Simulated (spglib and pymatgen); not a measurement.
# DySiPt in Pnma

Space group Pnma (No. 62); a = 6.994 Å, b = 4.280 Å, c = 7.423 Å, α = 90.00°, β = 90.00°, γ = 90.00°

```csv
atom,site,symmetry,x,y,z
Dy,4c,.m.,0.4964,0.2500,0.2018
Si,4c,.m.,0.1867,0.7500,0.0871
Pt,4c,.m.,0.2004,0.2500,0.9153
```

### Question
List all atoms of the conventional cell.

### Answer
12 atoms, in fractional coordinates:

| atom | x | y | z |
|---|---|---|---|
| Dy | 0.0036 | 0.7500 | 0.7018 |
| Dy | 0.4964 | 0.2500 | 0.2018 |
| Dy | 0.5036 | 0.7500 | 0.7982 |
| Dy | 0.9964 | 0.2500 | 0.2982 |
| Si | 0.1867 | 0.7500 | 0.0871 |
| Si | 0.3133 | 0.2500 | 0.5871 |
| Si | 0.6867 | 0.7500 | 0.4129 |
| Si | 0.8133 | 0.2500 | 0.9129 |
| Pt | 0.2004 | 0.2500 | 0.9153 |
| Pt | 0.2996 | 0.7500 | 0.4153 |
| Pt | 0.7004 | 0.2500 | 0.5847 |
| Pt | 0.7996 | 0.7500 | 0.0847 |

The structure is the DFT-relaxed one (GGA, GGA+U or r2SCAN) of Materials Project entry mp-20571. Analysis: spglib and pymatgen, 0.01 Å.
